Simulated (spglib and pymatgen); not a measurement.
Space group Fm-3m (No. 225); a = b = c = 8.980 Å, α = β = γ = 90.00°

```json
[
 {"atom": "Cr", "site": "4a", "symmetry": "m-3m", "x": "0.0000", "y": "0.0000", "z": "0.0000"},
 {"atom": "Tl", "site": "8c", "symmetry": "-43m", "x": "0.2500", "y": "0.2500", "z": "0.2500"},
 {"atom": "Tl", "site": "4b", "symmetry": "m-3m", "x": "0.5000", "y": "0.5000", "z": "0.5000"},
 {"atom": "F", "site": "24e", "symmetry": "4m.m", "x": "0.0000", "y": "0.0000", "z": "0.2128"}
]
```

Question: Decompose the zone-centre vibrations into irreducible representations and say which are IR or Raman active.

Answer: Point group m-3m, 10 atoms in the primitive cell, 30 modes. Γ = A1g + Eg + T1g + 2T2g + 5T1u + T2u. Acoustic: T1u. IR active: 4T1u. Raman active: A1g + Eg + 2T2g. Silent: T1g + T2u. (Labels as in phonopy's character tables, standard setting.)

The structure is the DFT-relaxed one (GGA, GGA+U or r2SCAN) of Materials Project entry mp-1205742. Worked out with spglib and pymatgen to 0.01 Å.
